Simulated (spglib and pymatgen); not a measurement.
## KFeS2 in C2/c

Space group C2/c (No. 15); a = 7.0714 Å, b = 11.0149 Å, c = 5.3595 Å, α = 90.00°, β = 112.24°, γ = 90.00°

```json
[
 {"atom": "K", "site": "4e", "symmetry": "2", "x": "0.0000", "y": "0.6413", "z": "0.2500"},
 {"atom": "Fe", "site": "4e", "symmetry": "2", "x": "0.0000", "y": "0.0063", "z": "0.2500"},
 {"atom": "S", "site": "8f", "symmetry": "1", "x": "0.1970", "y": "0.1072", "z": "0.6079"}
]
```

### Question
How many optical modes are there at Γ, of which symmetry, and which show in IR and Raman spectra?

### Answer
Point group 2/m, 8 atoms in the primitive cell, 24 modes. Γ = 5Ag + 7Bg + 5Au + 7Bu. Acoustic: Au + 2Bu. IR active: 4Au + 5Bu. Raman active: 5Ag + 7Bg. Silent: none. (Labels as in phonopy's character tables, standard setting.)

### Question
State what symmetry allows for the dielectric, piezoelectric and elastic tensors.

### Answer
| Property | Result |
|---|---|
| Point group | 2/m |
| Centre of inversion | yes |
| Chiral (Sohncke) group | no |
| Spontaneous polarisation | forbidden |
| Dielectric tensor | 4 independent; non-zero ε11, ε22, ε33, ε13 |
| Piezoelectric tensor | all zero |
| Elastic tensor | 13 independent; non-zero C11, C12, C13, C15, C22, C23, C25, C33, C35, C44, C46, C55, C66 |

(Cartesian frame: b along y, a along x; Voigt indices.)

Coordinates from mp-3827 of the Materials Project (computed, not measured). By spglib and pymatgen, symprec 0.01 Å.
